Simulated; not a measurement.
# Metal on semiconductor: SiC/GaN/HfN, part 2 of 3

Aim: where the metal's Fermi level sits in the semiconductor's gap in SiC/GaN/HfN, and what the stack passes. The semiconductor is SiC zinc blende(111), undoped, with its far face capped by hydrogen, and the metal is HfN rock salt(111), with GaN zinc blende(111) between them (whole bilayers). After relaxation the nearest pair at the metal is N–Ga at 1.88 Å, along the normal. The common net has a side of 3.097 Å, which strains the semiconductor by +0.0 %, the layer between by -3.7 % and the metal by -3.3 %, against typed lattice constants near PBE's. The first steps treat the bulk crystals alone.

PBE DFT, plane waves, PAW files (the session's first sound run).

So far, transmission at the Fermi level (a spin, zone mean): step 5 (the contact's transmission, atomic planes in the barrier 4 …) 4.2e-5. Also channels of the lower lead: step 5 0.0278.

## Step 6: The contact's transmission, atomic planes in the barrier 6, gap between the electrodes 9.79 Å

System of this step: SiC/GaN/HfN. The cell holds 34 atoms: 7 C, 7 Si, 10 N, 3 Ga, 6 Hf and 1 H. Cell: a = 3.097 Å, b = 3.097 Å, c = 56.686 Å, α = 90.0°, β = 90.0°, γ = 120.0°. Regions: left electrode, 14 atoms (7 C and 7 Si); barrier, 6 atoms (3 N and 3 Ga); right electrode, 13 atoms (7 N and 6 Hf). Vacuum lies along c.

A thicker layer between them.

The input, input.yaml:

```yaml
crystal:
  lattice:
    - [3.097, 0.0, 0.0]
    - [-1.5485, 2.6820806755, 0.0]
    - [0.0, 0.0, 56.6863032041]
  atoms:
    - { symbol: C, position: [0.66666667, 0.33333333, 0.1428916606] }
    - { symbol: Si, position: [0.0, 0.0, 0.1540426671] }
    - { symbol: C, position: [0.0, 0.0, 0.1874998338] }
    - { symbol: Si, position: [0.33333333, 0.66666667, 0.1986508403] }
    - { symbol: C, position: [0.33333333, 0.66666667, 0.232108007] }
    - { symbol: Si, position: [0.66666667, 0.33333333, 0.2432590135] }
    - { symbol: C, position: [0.66666667, 0.33333333, 0.2767161802] }
    - { symbol: Si, position: [0.0, 0.0, 0.2878671867] }
    - { symbol: C, position: [0.0, 0.0, 0.3213243534] }
    - { symbol: Si, position: [0.33333333, 0.66666667, 0.3324753599] }
    - { symbol: C, position: [0.33333333, 0.66666667, 0.3659325266] }
    - { symbol: Si, position: [0.66666667, 0.33333333, 0.3770835331] }
    - { symbol: C, position: [0.66666667, 0.33333333, 0.4107421161] }
    - { symbol: Si, position: [0.0, 0.0, 0.4213093303] }
    - { symbol: "N", position: [0.0, 0.0, 0.4527989081] }
    - { symbol: Ga, position: [0.33333333, 0.66666667, 0.4665995824] }
    - { symbol: "N", position: [0.33333333, 0.66666667, 0.500092348] }
    - { symbol: Ga, position: [0.66666667, 0.33333333, 0.513765771] }
    - { symbol: "N", position: [0.66666667, 0.33333333, 0.5472704785] }
    - { symbol: Ga, position: [0.0, 0.0, 0.5608893178] }
    - { symbol: "N", position: [0.0, 0.0, 0.5940731656] }
    - { symbol: Hf, position: [0.33333333, 0.66666667, 0.6146119331] }
    - { symbol: "N", position: [0.66666667, 0.33333333, 0.6370237338] }
    - { symbol: Hf, position: [0.0, 0.0, 0.6609726984] }
    - { symbol: "N", position: [0.33333333, 0.66666667, 0.684921663] }
    - { symbol: Hf, position: [0.66666667, 0.33333333, 0.7088706276] }
    - { symbol: "N", position: [0.0, 0.0, 0.7328195922] }
    - { symbol: Hf, position: [0.33333333, 0.66666667, 0.7567685568] }
    - { symbol: "N", position: [0.66666667, 0.33333333, 0.7807175214] }
    - { symbol: Hf, position: [0.0, 0.0, 0.8046664859] }
    - { symbol: "N", position: [0.33333333, 0.66666667, 0.8286154505] }
    - { symbol: Hf, position: [0.66666667, 0.33333333, 0.8525644151] }
    - { symbol: "N", position: [0.0, 0.0, 0.8765133797] }
    - { symbol: H, position: [0.66666667, 0.33333333, 0.1234866203] }
kpoints:
  mp_grid: { grid: [12, 12, 1] }
scf:
  occupations: { method: fermi_dirac, width: 0.1 }
  max_iter: 150
hamiltonian:
  xc: pbe
efield:
  axis: 3
  dipole_correction: true
output:
  transmission:
    kmesh: [18, 18]
    e_range: [-2.5, 2.5]
    de: 0.05
    leads: [[5, 7], [26, 28]]
  dos: { projected: true, e_range: [-6, 5], de: 0.05 }
  write_potential: true
  write_density: true
  volumetric_format: npy
```

Run with:

```
$ dft run input.yaml --threads 4 --pin off --max-ram 16384MiB --backend cpu --events-out ev --progress --plain --runs-dir out
```

Elapsed: 3.4 min, on 4 threads of Arm Neoverse V2, shared host; peak memory 3.2 GiB; 13 min of CPU time.

Numbers from this step:

* free energy: -115763.5441 eV
* Fermi energy: 10.92 eV
* transmission at the Fermi level (a spin, zone mean): 6.64e-6
* potential step in the lower lead: 131.5 meV
* potential step in the upper lead: 90 meV

One spin. The transmission, zone mean by energy, zero at the Fermi level:

```
energy (eV)  transmission, zone mean
     -2.400                   1.0e-4
     -2.200                   2.7e-5
     -2.000                   9.2e-6
     -1.800                        0
     -1.600                        0
     -1.400                        0
     -1.200                        0
     -1.000                        0
     -0.800                        0
     -0.600                        0
     -0.400                        0
     -0.200                        0
      0.000                   6.6e-6
      0.200                   2.6e-5
      0.400                   6.3e-5
      0.600                   1.3e-4
      0.800                   2.6e-4
      1.000                   5.2e-4
      1.200                  0.00113
      1.400                  0.00286
      1.600                  0.00997
      1.800                   0.0237
      2.000                   0.0485
      2.200                   0.0913
      2.400                    0.126
```

One spin. The open channels, zone mean by energy, zero at the Fermi level:

```
energy (eV)  lower lead  upper lead
     -2.400       0.769       0.324
     -2.200       0.620       0.398
     -2.000       0.435       0.417
     -1.800       0.287       0.491
     -1.600      0.0648       0.602
     -1.400           0       0.657
     -1.200           0       0.694
     -1.000           0       0.864
     -0.800           0       0.957
     -0.600           0        1.03
     -0.400           0        1.07
     -0.200           0        1.09
      0.000      0.0278        1.19
      0.200      0.0648        1.30
      0.400       0.120         1.5
      0.600       0.176         1.5
      0.800       0.213        1.56
      1.000       0.306        1.59
      1.200       0.343        1.65
      1.400       0.361        1.57
      1.600       0.509        1.67
      1.800       0.565        1.69
      2.000       0.602        1.59
      2.200       0.639        1.78
      2.400       0.843        1.95
```

Transmission over k1 and k2. At 0.0000 eV from the Fermi level.

Ten even steps from '_' (0.00 × 1e-4) to '@' (3.21 × 1e-4):
```
__**______________**________________
____________________________________
____________________________________
____________________________________
____________________________________
____________________________________
____________________________________
____________________________________
@@**______________________________**
____________________________________
____________________________________
____________________________________
____________________________________
____________________________________
____________________________________
____________________________________
__________________**______________**
@@________________@@________________
```
Columns: k1 (b1) from -0.5 to 0.444; rows upwards: k2 (b2) from -0.5 to 0.444.

Projected DOS an atom over height of the atomic layer and energy from the Fermi level. Layers: H C Si C Si C Si C Si C Si C Si C Si N Ga N Ga N Ga N Hf N Hf N Hf N Hf N Hf N Hf N; projections on atoms miss part of the total, and the computed bands can run out at the top of the range; a column is the mean of 3 neighbouring layers, the last of those left over.

Ten even steps from '0' (0.00 states/eV) to '9' (2.66 states/eV), each cell a mean:
```
000001113230
001110114230
111110112120
011111113220
000011112110
000001011110
000000001110
000000001110
000000001100
000000001001
000000001019
000000000015
000000000014
000000000003
010100020014
121100020000
121211110000
121212220100
121212221120
121212122330
111112134530
111112124420
```
Columns: height of the atomic layer (Å) from 7.94 to 49.7 (not evenly spaced); rows upwards: energy from the Fermi level (eV) from -6 to 5.

The semiconductor's channels close between -1.55 and -0.15 eV. In the worse lead the potential repeats within 132 meV, which the program flags as too much for a lead, so a field runs through the lead, as a polar stacking gives, or the lead is short. At one or more of this run's solves the program warned of density in the dipole ramp over its bound, where dipole, forces and levels can be off.

## Step 7: T(E) from the semiconductor into the metal, 36 atoms

System of this step: SiC/GaN/HfN. The cell holds 36 atoms: 7 C, 7 Si, 11 N, 4 Ga, 6 Hf and 1 H. Its edges and angles: a = 3.097 Å, b = 3.097 Å, c = 59.361 Å, α = 90.0°, β = 90.0°, γ = 120.0°. Regions: left electrode, 14 atoms (7 C and 7 Si); barrier, 8 atoms (4 N and 4 Ga); right electrode, 13 atoms (7 N and 6 Hf). Vacuum lies along c.

The input, input.yaml:

```yaml
crystal:
  lattice:
    - [3.097, 0.0, 0.0]
    - [-1.5485, 2.6820806755, 0.0]
    - [0.0, 0.0, 59.3606570134]
  atoms:
    - { symbol: C, position: [0.66666667, 0.33333333, 0.1364540153] }
    - { symbol: Si, position: [0.0, 0.0, 0.1471026396] }
    - { symbol: C, position: [0.0, 0.0, 0.1790524729] }
    - { symbol: Si, position: [0.33333333, 0.66666667, 0.1897010972] }
    - { symbol: C, position: [0.33333333, 0.66666667, 0.2216509305] }
    - { symbol: Si, position: [0.66666667, 0.33333333, 0.2322995548] }
    - { symbol: C, position: [0.66666667, 0.33333333, 0.2642493881] }
    - { symbol: Si, position: [0.0, 0.0, 0.2748980124] }
    - { symbol: C, position: [0.0, 0.0, 0.3068478457] }
    - { symbol: Si, position: [0.33333333, 0.66666667, 0.31749647] }
    - { symbol: C, position: [0.33333333, 0.66666667, 0.3494463033] }
    - { symbol: Si, position: [0.66666667, 0.33333333, 0.3600949276] }
    - { symbol: C, position: [0.66666667, 0.33333333, 0.3922371029] }
    - { symbol: Si, position: [0.0, 0.0, 0.4023282362] }
    - { symbol: "N", position: [0.0, 0.0, 0.4323991257] }
    - { symbol: Ga, position: [0.33333333, 0.66666667, 0.4455780434] }
    - { symbol: "N", position: [0.33333333, 0.66666667, 0.4775618717] }
    - { symbol: Ga, position: [0.66666667, 0.33333333, 0.490619271] }
    - { symbol: "N", position: [0.66666667, 0.33333333, 0.5226145033] }
    - { symbol: Ga, position: [0.0, 0.0, 0.5356719025] }
    - { symbol: "N", position: [0.0, 0.0, 0.5676671348] }
    - { symbol: Ga, position: [0.33333333, 0.66666667, 0.5806724096] }
    - { symbol: "N", position: [0.33333333, 0.66666667, 0.6123612377] }
    - { symbol: Hf, position: [0.66666667, 0.33333333, 0.6319746797] }
    - { symbol: "N", position: [0.0, 0.0, 0.6533767698] }
    - { symbol: Hf, position: [0.33333333, 0.66666667, 0.6762467705] }
    - { symbol: "N", position: [0.66666667, 0.33333333, 0.6991167712] }
    - { symbol: Hf, position: [0.0, 0.0, 0.721986772] }
    - { symbol: "N", position: [0.33333333, 0.66666667, 0.7448567727] }
    - { symbol: Hf, position: [0.66666667, 0.33333333, 0.7677267734] }
    - { symbol: "N", position: [0.0, 0.0, 0.7905967741] }
    - { symbol: Hf, position: [0.33333333, 0.66666667, 0.8134667748] }
    - { symbol: "N", position: [0.66666667, 0.33333333, 0.8363367755] }
    - { symbol: Hf, position: [0.0, 0.0, 0.8592067762] }
    - { symbol: "N", position: [0.33333333, 0.66666667, 0.8820767769] }
    - { symbol: H, position: [0.66666667, 0.33333333, 0.1179232231] }
kpoints:
  mp_grid: { grid: [12, 12, 1] }
scf:
  occupations: { method: fermi_dirac, width: 0.1 }
  max_iter: 150
hamiltonian:
  xc: pbe
efield:
  axis: 3
  dipole_correction: true
output:
  transmission:
    kmesh: [18, 18]
    e_range: [-2.5, 2.5]
    de: 0.05
    leads: [[5, 7], [28, 30]]
  dos: { projected: true, e_range: [-6, 5], de: 0.05 }
  write_potential: true
  write_density: true
  volumetric_format: npy
```

Elapsed: 4.1 min, on 4 threads; peak memory 3.4 GiB; 16 min of CPU time.

The run converged, but its result is set aside: the leads' potential steps by 465 meV from one period to the next, far too much for a lead.

## Step 8: The first cell with another functional

This step: PBEsol DFT, plane waves, PAW files; ballistic transmission by layer matching between semi-infinite leads.

System of this step: SiC/GaN/HfN. The cell holds 32 atoms: 7 C, 7 Si, 9 N, 2 Ga, 6 Hf and 1 H. Its edges and angles: a = 3.097 Å, b = 3.097 Å, c = 54.012 Å, α = 90.0°, β = 90.0°, γ = 120.0°. Regions: left electrode, 14 atoms (7 C and 7 Si); barrier, 4 atoms (2 N and 2 Ga); right electrode, 13 atoms (7 N and 6 Hf). Vacuum lies along c.

The first cell is run again with another functional of like gap, which tests the alignment more than the gap.

The input, input.yaml:

```yaml
crystal:
  lattice:
    - [3.097, 0.0, 0.0]
    - [-1.5485, 2.6820806755, 0.0]
    - [0.0, 0.0, 54.0119493948]
  atoms:
    - { symbol: C, position: [0.66666667, 0.33333333, 0.1499668146] }
    - { symbol: Si, position: [0.0, 0.0, 0.1616699533] }
    - { symbol: C, position: [0.0, 0.0, 0.1967837219] }
    - { symbol: Si, position: [0.33333333, 0.66666667, 0.2084868606] }
    - { symbol: C, position: [0.33333333, 0.66666667, 0.2436006293] }
    - { symbol: Si, position: [0.66666667, 0.33333333, 0.255303768] }
    - { symbol: C, position: [0.66666667, 0.33333333, 0.2904175366] }
    - { symbol: Si, position: [0.0, 0.0, 0.3021206753] }
    - { symbol: C, position: [0.0, 0.0, 0.337234444] }
    - { symbol: Si, position: [0.33333333, 0.66666667, 0.3489375827] }
    - { symbol: C, position: [0.33333333, 0.66666667, 0.3840513514] }
    - { symbol: Si, position: [0.66666667, 0.33333333, 0.39575449] }
    - { symbol: C, position: [0.66666667, 0.33333333, 0.431079648] }
    - { symbol: Si, position: [0.0, 0.0, 0.4421700884] }
    - { symbol: "N", position: [0.0, 0.0, 0.4752188447] }
    - { symbol: Ga, position: [0.33333333, 0.66666667, 0.4897028473] }
    - { symbol: "N", position: [0.33333333, 0.66666667, 0.5248539774] }
    - { symbol: Ga, position: [0.66666667, 0.33333333, 0.5391471415] }
    - { symbol: "N", position: [0.66666667, 0.33333333, 0.5739740581] }
    - { symbol: Hf, position: [0.0, 0.0, 0.5955297845] }
    - { symbol: "N", position: [0.33333333, 0.66666667, 0.6190512857] }
    - { symbol: Hf, position: [0.66666667, 0.33333333, 0.644186062] }
    - { symbol: "N", position: [0.0, 0.0, 0.6693208384] }
    - { symbol: Hf, position: [0.33333333, 0.66666667, 0.6944556147] }
    - { symbol: "N", position: [0.66666667, 0.33333333, 0.7195903911] }
    - { symbol: Hf, position: [0.0, 0.0, 0.7447251674] }
    - { symbol: "N", position: [0.33333333, 0.66666667, 0.7698599438] }
    - { symbol: Hf, position: [0.66666667, 0.33333333, 0.7949947201] }
    - { symbol: "N", position: [0.0, 0.0, 0.8201294964] }
    - { symbol: Hf, position: [0.33333333, 0.66666667, 0.8452642728] }
    - { symbol: "N", position: [0.66666667, 0.33333333, 0.8703990491] }
    - { symbol: H, position: [0.66666667, 0.33333333, 0.1296009509] }
kpoints:
  mp_grid: { grid: [12, 12, 1] }
scf:
  occupations: { method: fermi_dirac, width: 0.1 }
  max_iter: 150
hamiltonian:
  xc: pbesol
efield:
  axis: 3
  dipole_correction: true
output:
  transmission:
    kmesh: [18, 18]
    e_range: [-2.5, 2.5]
    de: 0.05
    leads: [[5, 7], [24, 26]]
  dos: { projected: true, e_range: [-6, 5], de: 0.05 }
  write_potential: true
  write_density: true
  volumetric_format: npy
```

Wall time 3.1 min (4 threads); peak memory 2.9 GiB.

Numbers from this step:

| Property | Result |
| --- | --- |
| free energy | -110600.1888 eV |
| Fermi energy | 10.69 eV |
| transmission at the Fermi level (a spin, zone mean) | 4.77e-5 |
| potential step in the lower lead | 129.7 meV |
| potential step in the upper lead | 91.3 meV |

One spin. Transmission, zone mean against energy, zero at the Fermi level:

```csv
energy (eV),"transmission, zone mean"
-2.400,0.00475
-2.200,2.7e-4
-2.000,9.7e-5
-1.800,0
-1.600,0
-1.400,0
-1.200,0
-1.000,0
-0.800,0
-0.600,0
-0.400,0
-0.200,0
0.000,4.8e-5
0.200,1.1e-4
0.400,3.0e-4
0.600,4.4e-4
0.800,7.8e-4
1.000,0.00149
1.200,0.00244
1.400,0.00473
1.600,0.0166
1.800,0.0302
2.000,0.0692
2.200,0.129
2.400,0.271
```

One spin. Table of open channels, zone mean by energy, zero at the Fermi level:

| energy (eV) | lower lead | upper lead |
| --- | --- | --- |
| -2.400 | 0.972 | 0.324 |
| -2.200 | 0.676 | 0.417 |
| -2.000 | 0.472 | 0.417 |
| -1.800 | 0.306 | 0.491 |
| -1.600 | 0.157 | 0.620 |
| -1.400 | 0 | 0.657 |
| -1.200 | 0 | 0.694 |
| -1.000 | 0 | 0.864 |
| -0.800 | 0 | 0.957 |
| -0.600 | 0 | 1.07 |
| -0.400 | 0 | 1.07 |
| -0.200 | 0 | 1.09 |
| 0.000 | 0.0278 | 1.19 |
| 0.200 | 0.0648 | 1.30 |
| 0.400 | 0.120 | 1.5 |
| 0.600 | 0.176 | 1.5 |
| 0.800 | 0.213 | 1.56 |
| 1.000 | 0.306 | 1.59 |
| 1.200 | 0.343 | 1.65 |
| 1.400 | 0.361 | 1.57 |
| 1.600 | 0.509 | 1.67 |
| 1.800 | 0.565 | 1.69 |
| 2.000 | 0.602 | 1.59 |
| 2.200 | 0.639 | 1.80 |
| 2.400 | 0.843 | 1.94 |

Transmission over k1 and k2. At 0.0000 eV from the Fermi level.

Values in units of 1e-3, 12 rows by 16 columns, each cell a mean:
```
0.1 0.9 0.0 0.0 0.0 0.0 0.0 0.0 1.1 0.0 0.0 0.0 0.0 0.0 0.0 0.0
0.0 0.0 0.0 0.0 0.0 0.0 0.0 0.0 0.0 0.0 0.0 0.0 0.0 0.0 0.0 0.0
0.0 0.0 0.0 0.0 0.0 0.0 0.0 0.0 0.0 0.0 0.0 0.0 0.0 0.0 0.0 0.0
0.0 0.0 0.0 0.0 0.0 0.0 0.0 0.0 0.0 0.0 0.0 0.0 0.0 0.0 0.0 0.0
0.0 0.0 0.0 0.0 0.0 0.0 0.0 0.0 0.0 0.0 0.0 0.0 0.0 0.0 0.0 0.0
1.0 0.9 0.0 0.0 0.0 0.0 0.0 0.0 0.0 0.0 0.0 0.0 0.0 0.0 0.0 1.1
0.0 0.0 0.0 0.0 0.0 0.0 0.0 0.0 0.0 0.0 0.0 0.0 0.0 0.0 0.0 0.0
0.0 0.0 0.0 0.0 0.0 0.0 0.0 0.0 0.0 0.0 0.0 0.0 0.0 0.0 0.0 0.0
0.0 0.0 0.0 0.0 0.0 0.0 0.0 0.0 0.0 0.0 0.0 0.0 0.0 0.0 0.0 0.0
0.0 0.0 0.0 0.0 0.0 0.0 0.0 0.0 0.0 0.0 0.0 0.0 0.0 0.0 0.0 0.0
0.0 0.0 0.0 0.0 0.0 0.0 0.0 0.0 0.5 0.0 0.0 0.0 0.0 0.0 0.0 0.5
0.9 0.0 0.0 0.0 0.0 0.0 0.0 0.0 1.4 0.0 0.0 0.0 0.0 0.0 0.0 0.5
```
Columns: k1 (b1) from -0.5 to 0.444; rows upwards: k2 (b2) from -0.5 to 0.444.

[end of part 2 of 3]

[Logs are printed without paths, hosts, clocks, repeated set-up lines and the standing remarks that a program may print on its own settings, such as how far it seeks lower states.]

[Hosts, paths, dates, database ids (printed as entryN), source tags and the programs' standing remarks are cut or masked in the printed files.]
